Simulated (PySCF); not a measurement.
Gas-phase reaction: 3 BF(OH)2 + 2 BF3 = 3 BF3.H2O + B2O3

Computed with PySCF (xtb for GFN2) and rigid-rotor harmonic-oscillator thermochemistry at 1 bar. † marks an energy on the PBE0/def2-TZVP geometry and frequencies; other levels use their own. MP2 and CCSD(T) freeze the core. 6-31G* has spherical d functions here. All species are closed-shell singlets. B3LYP is the form with VWN-RPA correlation. Adducts (BF3.H2O) have no counterpoise correction, and HF, PBE, BLYP, B3LYP and PBE0 lack dispersion. BF(OH)2, BF3.H2O: computed as isolated molecules; such fragments, hydroxides, amides, oligomers or adducts are transient or little studied in the gas. MP2 isn't extrapolated to the basis-set limit. CCSD(T) isn't extrapolated to the basis-set limit. Warning, point group unlike the PBE0 one: B2O3 (GFN2-xTB).

| level | ΔH°(298 K), kJ |
|---|---|
| B3LYP/6-31G* | 344 |
| BLYP/def2-TZVP† | 358 |
| CCSD(T)/def2-SVP† | 326 |
| CCSD(T)/def2-TZVPP† | ___ |
| GFN2-xTB | ___ |
| HF/def2-TZVP† | 450 |
| M06-2X/def2-TZVP† | 371 |
| MP2/def2-SVP† | ___ |
| PBE0/def2-TZVP | 384 |
| r2SCAN/def2-TZVP† | ___ |
| ωB97X-V/def2-TZVP† | 374 |

Task: What belongs in the gaps?

Result: 
- CCSD(T)/def2-TZVPP†, ΔH°(298 K), kJ: 364
- GFN2-xTB, ΔH°(298 K), kJ: 133
- MP2/def2-SVP†, ΔH°(298 K), kJ: 316
- r2SCAN/def2-TZVP†, ΔH°(298 K), kJ: 367
